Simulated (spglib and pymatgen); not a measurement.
NaScCl₄ in Pbcn

```cif
data_Cl16Na4Sc4
_chemical_formula_sum 'Na4 Sc4 Cl16'
_space_group_name_H-M_alt 'Pbcn'
_space_group_IT_number 60
_space_group_name_Hall '-P 2n 2ab'
_cell_length_a 6.20482
_cell_length_b 15.50500
_cell_length_c 6.37509
_cell_angle_alpha 90.000
_cell_angle_beta 90.000
_cell_angle_gamma 90.000
loop_
_space_group_symop_operation_xyz
  'x, y, z'
  '-x, -y, -z'
  '-x+1/2, -y+1/2, z+1/2'
  'x+1/2, y+1/2, -z+1/2'
  'x+1/2, -y+1/2, -z'
  '-x+1/2, y+1/2, z'
  '-x, y, -z+1/2'
  'x, -y, z+1/2'
loop_
_atom_site_label
_atom_site_type_symbol
_atom_site_symmetry_multiplicity
_atom_site_Wyckoff_symbol
_atom_site_fract_x
_atom_site_fract_y
_atom_site_fract_z
_atom_site_occupancy
Na1 Na 4 c 0.00000 0.68043 0.25000 1
Sc1 Sc 4 c 0.00000 0.07074 0.75000 1
Cl1 Cl 8 d 0.26601 0.32120 0.10334 1
Cl2 Cl 8 d 0.22523 0.05043 0.07465 1
```

### Question
Describe the stacking of atomic layers parallel to (010) and the surface mesh of an ideal cut.

### Answer
Surface mesh 6.205 Å × 6.375 Å, angle 90.0°, area 39.56 Å². The stacking repeats (up to a lateral shift) every 15.505 Å. Layers (atoms within 0.1 Å grouped), per mesh:

```json
[
 {"layer": "1", "height (Å)": "0.02", "atoms": "Na Cl2", "formal charge": "-1", "gap to next (Å)": "1.68"},
 {"layer": "2", "height (Å)": "1.70", "atoms": "Sc", "formal charge": "+3", "gap to next (Å)": "0.31"},
 {"layer": "3", "height (Å)": "2.02", "atoms": "Cl2", "formal charge": "-2", "gap to next (Å)": "1.56"},
 {"layer": "4", "height (Å)": "3.58", "atoms": "Cl2", "formal charge": "-2", "gap to next (Å)": "0.31"},
 {"layer": "5", "height (Å)": "3.89", "atoms": "Sc", "formal charge": "+3", "gap to next (Å)": "1.68"},
 {"layer": "6", "height (Å)": "5.58", "atoms": "Cl2 Na", "formal charge": "-1", "gap to next (Å)": "2.19"},
 {"layer": "7", "height (Å)": "7.77", "atoms": "Na Cl2", "formal charge": "-1", "gap to next (Å)": "1.68"},
 {"layer": "8", "height (Å)": "9.45", "atoms": "Sc", "formal charge": "+3", "gap to next (Å)": "0.31"},
 {"layer": "9", "height (Å)": "9.77", "atoms": "Cl2", "formal charge": "-2", "gap to next (Å)": "1.56"},
 {"layer": "10", "height (Å)": "11.33", "atoms": "Cl2", "formal charge": "-2", "gap to next (Å)": "0.31"},
 {"layer": "11", "height (Å)": "11.65", "atoms": "Sc", "formal charge": "+3", "gap to next (Å)": "1.68"},
 {"layer": "12", "height (Å)": "13.33", "atoms": "Cl2 Na", "formal charge": "-1", "gap to next (Å)": "2.19"}
]
```

With formal charges Na +1, Sc +3, Cl -1: the layers are charged, but a repeat unit that starts at layer 4 has no dipole, Tasker type II (non-polar for that cut).

Structure: Materials Project mp-29432, relaxed with DFT. Analysis: spglib and pymatgen, 0.01 Å.
